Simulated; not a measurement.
DFT, PBE, plane waves, the program's default PAW files: Pt(111) slab of 6 layers, 1x1, C adatom, atoms displaced (Pt6C), unrelaxed, 7 atoms. Basis and mesh were picked for this test and aren't claimed converged.

```
Item                                                      Result
------------------------------  --------------------------------
cell                            2.77, 2.77, 22.93 Å; 90, 90, 60°
distance to the nearest atom                      2.01 to 2.73 Å
task                                                single point
k mesh                                                   10×10×1
hamiltonian.xc                                               pbe
kind of files                                                paw
scf.occupations.method                                  gaussian
scf.occupations.width                                     0.1 eV
scf.initial_density.chi_scale                                0.1
output.forces                                               true
binding of workers (--pin)                                   off
k-point pools (--kpoint-pools)                                 1
memory maximum (--max-ram)                                  8GiB
accuracy                                        medium (default)
basis.precision                                   auto (default)
basis.xc_grid                                        2 (default)
scf.eigensolver.kind                              auto (default)
scf.convergence.dr2_threshold                    1e-07 (default)
scf.lower_state_search                           light (default)
k-points after symmetry                                       52
bands at the start                                            67
electrons                                                    112
plane waves at Γ                                            3005
cutoff (eV)                                                  420
FFT grid                                               20×20×160
symmetry operations                                            1
```

Settings of this run: scf.mixing.algorithm = auto, scf.mixing.preconditioner = local_kerker, scf.algorithm = auto; 4 threads.

```tsv
iteration	dr2 (eV)	Hψ
1	9.35e2	14902
2	3.43e4	51154
3	5.02e2	30280
4	1.19e2	5780
5	6.55e1	5650
6	2.09e2	4829
7	1.92e1	4912
8	1.19e1	4427
9	7.95e1	4246
10	3.14e1	4510
11	1.10e0	4032
12	1.43e1	4100
13	6.33e-1	3891
14	5.57e-1	3936
15	1.80e0	3635
16	4.71e-1	3493
17	7.83e-2	3816
18	3.47e-2	3610
19	7.44e-2	3599
20	1.81e-2	3415
21	2.16e-3	3434
22	1.30e-4	3630
23	1.17e-3	5126
24	9.88e-5	3440
25	6.17e-6	3375
26	3.96e-5	4367
27	1.21e-5	3372
28	4.55e-6	3370
29	8.62e-7	3336
30	3.63e-7	3424
31	4.03e-8	12153
```

It converged after 31 SCF iterations (all cycles of the run, searches included).

Question: Which change of one setting makes this cycle converge in far fewer steps?

Answer: This is not unique; one that fits is scf.mixing.preconditioner = auto (default) (15 SCF iterations (all cycles of the run, searches included)) or scf.mixing.preconditioner = ldos (15 SCF iterations (all cycles of the run, searches included)), all else kept. The other changes of this size gave: scf.mixing.preconditioner = none (38); scf.mixing.preconditioner = kerker_dos (45); scf.mixing.preconditioner = kerker (50). With more settings changed, the fewest of all runs of this system: scf.mixing.preconditioner = auto (default), scf.algorithm = direct_min (11). The first change moves the result by: energy under 0.001 meV/atom, forces (largest component) 0.050 meV/Å. Counts are of single runs.

Keys are those of the program.
